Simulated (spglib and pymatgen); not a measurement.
## Na2ZnB6O11 structure problem

Space group Cc (No. 9); a = 10.8682 Å, b = 7.4739 Å, c = 11.6027 Å, α = γ = 90.00°, β = 112.13°

```csv
atom,site,symmetry,x,y,z
Na,4a,1,0.4588,0.0920,0.6013
Na,4a,1,0.2461,0.5863,0.1687
Zn,4a,1,0.1044,0.1314,0.8829
B,4a,1,0.3686,0.4743,0.4790
B,4a,1,0.2012,0.2037,0.1446
B,4a,1,0.2215,0.2088,0.3665
B,4a,1,0.4859,0.7053,0.3963
B,4a,1,0.0144,0.1943,0.6197
B,4a,1,0.3385,0.0221,0.7871
O,4a,1,0.3988,0.5424,0.3830
O,4a,1,0.1896,0.2938,0.2441
O,4a,1,0.2869,0.3321,0.4709
O,4a,1,0.2846,0.0530,0.1676
O,4a,1,0.4275,0.4525,0.0982
O,4a,1,0.1009,0.1314,0.3750
O,4a,1,0.1320,0.2663,0.0291
O,4a,1,0.3125,0.0502,0.3836
O,4a,1,0.4143,0.1709,0.7944
O,4a,1,0.0873,0.7465,0.2346
O,4a,1,0.0247,0.7137,0.0199
```

Primitive lattice vectors (Å):
```
 5.4341  -3.7370   0.0000
 5.4341   3.7370   0.0000
-4.3711   0.0000  10.7479
```

Question: Give the reciprocal lattice vectors (with 2π) and the volume of the Brillouin zone.

Answer: rows in 1/Å:
```
 0.5781  -0.8407   0.2351
 0.5781   0.8407   0.2351
 0.0000   0.0000   0.5846
```

Zone volume 0.5682 Å⁻³.

Question: How many irreducible k-points remain of a Γ-centred 8×8×4 mesh, with time reversal?

Answer: 78 of 256.

Structure: Materials Project mp-1196425, relaxed with DFT. Analysis: spglib and pymatgen, 0.01 Å.
